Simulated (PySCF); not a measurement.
Series formyl-X, proton added: substituent effects on one reactive site. Isolated molecules, 0 K electronic values unless said otherwise. One relaxed conformer stands for each flexible species; it need not be the lowest. The site is fixed along the series; a substituent can offer a better one. Strings in code marks are SMILES. All members: charge +1, multiplicity 1. Level: TPSSh-D3(BJ)/def2-TZVP (PySCF). Delta-SCF ions had no search for a lower state.  The removal energy is E(N − 1 electrons) − E(N electrons) at the parent's geometry; ε(HOMO) is measured against the vacuum level.

| species | −ε(HOMO) (eV) | vertical ionisation energy (Delta-SCF) (eV) |
|---|---|---|
| `[H]/[O+]=C/N(C)C` (C–N–C–O torsion 0°) | 13.11 | 15.86 |
| `[H]/[O+]=C/SC` (C–S–C–O torsion 0°) | 13.45 | withheld |
| `[H]/[O+]=C\[SeH]` (O–C–Se–H torsion 0°) | 13.76 | 16.79 |
| `[H]/[O+]=C\C(C)=O` (O–C–C–O torsion 0°) | 13.93 | 17.01 |
| `[H]/[O+]=C\B` (H–B–C–O torsion 92°) | 15.77 | 19.04 |
| `C=[OH+]` | 17.73 | 21.75 |

Task: Fit vertical ionisation energy (Delta-SCF) = a + b·x to the 5 complete rows by least squares, with x = −ε(HOMO) in eV. Give a, b and the rms residual, and predict the withheld value.

Result: Means of the 5 rows: x̄ = 14.86, ȳ = 18.09 eV. Σ(x − x̄)² = 14.202 and Σ(x − x̄)(y − ȳ) = 17.706, so b = 1.247 and a = ȳ − b·x̄ = -0.440 eV. The rms residual is 0.104 eV. At x = 13.45 the line gives 16.33 eV. The run for `[H]/[O+]=C/SC` (C–S–C–O torsion 0°) gave 16.32 eV, so the line is off by 0.01 eV, within twice the rms residual.

Codes: PySCF.
